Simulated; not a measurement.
Related cells compared by their band gap.

Cell A: Se (P3₁21), 3 atoms in the cell, k-point mesh 12×12×8 on the run's own vectors.
```
CELL_PARAMETERS angstrom
      4.06799     0.00000     0.00000
     -2.03399     3.52298     0.00000
      0.00000     0.00000     5.12941
ATOMIC_POSITIONS crystal
  Se 0.24722 0.00000 0.33333
  Se 0.00000 0.24722 0.66667
  Se 0.75278 0.75278 0.00000
```

Cell B: Se (R-3), 6 atoms in the cell, k-point mesh 8×8×8 on the run's own vectors.
```
Se
1.0
    0.00000     0.00000     4.43077
   -5.43369    -3.13715    -1.47692
    5.43369    -3.13715    -1.47692
Se
6
Cartesian
  0.73185  -4.26343   2.05086
  3.32632  -3.50877  -0.90298
  1.37553  -1.63923   0.57394
 -0.73185  -2.01086  -0.57394
 -3.32632  -2.76552   2.37990
 -1.37553  -4.63506   0.90298
```

Cell C: Se (P2₁/c), 32 atoms in the cell; this is a cell whose start was taken from, or built on, an entry of a structure database, and that this text hasn't matched to a measured one, k-point mesh 4×4×3 on the run's own vectors.
```yaml
crystal:
  lattice:
    - [0.00000, -7.98760, 0.00000]
    - [-9.03979, 0.00000, -0.17249]
    - [0.44420, 0.00000, -12.80143]
  atoms:
    - { symbol: Se, position: [0.30504, 0.55648, 0.41398] }
    - { symbol: Se, position: [0.80504, 0.44352, 0.08602] }
    - { symbol: Se, position: [0.69496, 0.44352, 0.58602] }
    - { symbol: Se, position: [0.19496, 0.55648, 0.91398] }
    - { symbol: Se, position: [0.22044, 0.75672, 0.52144] }
    - { symbol: Se, position: [0.72044, 0.24328, 0.97856] }
    - { symbol: Se, position: [0.77956, 0.24328, 0.47856] }
    - { symbol: Se, position: [0.27956, 0.75672, 0.02144] }
    - { symbol: Se, position: [0.39725, 0.76023, 0.67044] }
    - { symbol: Se, position: [0.89725, 0.23977, 0.82956] }
    - { symbol: Se, position: [0.60275, 0.23977, 0.32956] }
    - { symbol: Se, position: [0.10275, 0.76023, 0.17044] }
    - { symbol: Se, position: [0.58533, 0.95762, 0.64448] }
    - { symbol: Se, position: [0.08533, 0.04238, 0.85552] }
    - { symbol: Se, position: [0.41467, 0.04238, 0.35552] }
    - { symbol: Se, position: [0.91467, 0.95762, 0.14448] }
    - { symbol: Se, position: [0.83778, 0.84323, 0.58861] }
    - { symbol: Se, position: [0.33778, 0.15677, 0.91139] }
    - { symbol: Se, position: [0.16222, 0.15677, 0.41139] }
    - { symbol: Se, position: [0.66222, 0.84323, 0.08861] }
    - { symbol: Se, position: [0.84858, 0.86369, 0.40310] }
    - { symbol: Se, position: [0.34858, 0.13631, 0.09690] }
    - { symbol: Se, position: [0.15142, 0.13631, 0.59690] }
    - { symbol: Se, position: [0.65142, 0.86369, 0.90310] }
    - { symbol: Se, position: [0.75750, 0.63314, 0.33623] }
    - { symbol: Se, position: [0.25750, 0.36686, 0.16377] }
    - { symbol: Se, position: [0.24250, 0.36686, 0.66377] }
    - { symbol: Se, position: [0.74250, 0.63314, 0.83623] }
    - { symbol: Se, position: [0.47505, 0.66454, 0.28465] }
    - { symbol: Se, position: [0.97505, 0.33546, 0.21535] }
    - { symbol: Se, position: [0.52495, 0.33546, 0.71535] }
    - { symbol: Se, position: [0.02495, 0.66454, 0.78465] }
```

Computed with an electronic-structure code (plane waves, PAW), the program's default PAW set, cutoff 500 eV. The structures are at rest with PBE+D3(BJ); other levels are single points on them. Neutral cells; Fermi-Dirac smearing of at most 0.05 eV in the solids, energies taken to zero width. The lattices are those relaxed with PBE+D3(BJ), so at other levels the solids can be strained. Larger cells are relaxed from a start prepared with the learned potential CHGNet, on a coarser mesh till forces fall under 0.03 eV/Å, which some starts already meet. The structures are the rest points that the relaxations reached, not proven lowest. Spin-orbit coupling is left out. A dispersion term ran beside these levels; it doesn't touch the electrons. Gaps are highest filled to lowest empty Kohn-Sham level on the run's k-point mesh, states of defects and surfaces included; edges off the mesh make the true gap smaller, and under 0.08 eV counts as none; a gap is called direct where the least direct separation is within 0.02 eV of it.

Give the band gap (eV) at the level r2SCAN, cell by cell.


| system | r2SCAN |
|---|---|
| A | 0.72 (indirect) |
| B | 1.25 (indirect) |
| C | 1.31 |

With r2SCAN the value is lowest for A and highest for C.

The program is an electronic-structure code.
